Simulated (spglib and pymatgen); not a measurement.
Space group C2/c (No. 15); a = 10.705 Å, b = 12.958 Å, c = 8.317 Å, α = 90.00°, β = 97.49°, γ = 90.00°

```tsv
atom	site	symmetry	x	y	z
V	8f	1	0.3678	0.2319	0.0842
Se	8f	1	0.0524	0.3488	0.4668
Se	8f	1	0.0998	0.1961	0.6145
Se	8f	1	0.2663	0.4098	0.0564
Se	8f	1	0.1667	0.1610	0.1701
Se	4e	2	0.0000	0.5903	0.2500
```

Q: Compute the powder pattern for neutron radiation (λ = 1.5401 Å).

A: Simulated powder pattern, neutron, λ = 1.5401 Å (kinematic, ideal powder, no thermal factors, coherent scattering alone; the 30 strongest lines at most, above 1 %, up to 2θ = 90°):

```csv
2θ (°),I/Imax (%),hkl
13.65,26,(020)
24.22,38,(-1 3 1)
26.08,52,(310)
26.96,25,(-3 1 1)
27.50,43,(040)
29.07,82,(-2 2 2)+(202)
29.52,100,(311)
31.83,21,(-3 1 2)
31.89,64,(132)
32.68,46,(330)
34.88,23,(241)
35.43,64,(023)+(113)
42.60,31,(152)
44.15,36,(-1 1 4)
44.23,21,(-3 3 3)
46.47,40,(-4 2 3)
48.62,28,(-1 3 4)
49.61,59,(-2 6 2)
53.58,33,(-6 0 2)
54.74,22,(460)
55.49,24,(172)
55.91,27,(-5 5 1)
56.35,61,(621)
58.72,49,(443)
60.30,26,(-2 8 1)
62.72,24,(225)
63.63,26,(-2 4 5)
66.78,23,(-7 1 3)
66.99,30,(-5 7 1)+(083)
69.40,22,(-5 5 4)
```

The structure is the DFT-relaxed one (GGA, GGA+U or r2SCAN) of Materials Project entry mp-28256. Worked out with spglib and pymatgen to 0.01 Å.
